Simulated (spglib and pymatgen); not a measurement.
A powder of ZrCrF$_{6}$ is cubic.

Simulated powder pattern, Cu Kα1, λ = 1.54056 Å (kinematic, ideal powder, no thermal factors, no anomalous dispersion; the 18 strongest lines at most, above 1 %, up to 2θ = 90°):

```tsv
2θ (°)	I/Imax (%)
18.46	8.6
21.35	100
30.37	26
35.77	4.1
43.48	28
47.62	1.6
48.93	39
53.96	10
57.53	2.0
63.18	16
66.44	2.0
67.51	17
71.71	4.6
79.82	4.8
82.81	1.2
83.80	7.0
87.74	5.7
```

Task: Index the lines and give the lattice centring and cell parameters.

Result: With 1/d² = (h² + k² + l²)/a², the values of sin²θ stand in the ratios 3 : 4 : 8 : 11 : 16 : 19 : 20 : 24 : 27 : 32 : 35 : 36 : 40 : 48 : 51 : 52 : 56. Centring F, a = 8.3176 Å, b = 8.3176 Å, c = 8.3176 Å, α = 90.00°, β = 90.00°, γ = 90.00°. Lines: 18.46° (111), 21.35° (200), 30.37° (220), 35.77° (311), 43.48° (400), 47.62° (331), 48.93° (420), 53.96° (422), 57.53° (511)+(333), 63.18° (440), 66.44° (531), 67.51° (442)+(600), 71.71° (620), 79.82° (444), 82.81° (551)+(711), 83.80° (640), 87.74° (642). The structure behind the pattern has space group Fm-3m (No. 225); the lines alone need not fix it.

Coordinates from mp-555506 of the Materials Project (computed, not measured). (spglib and pymatgen; tolerance 0.01 Å.)
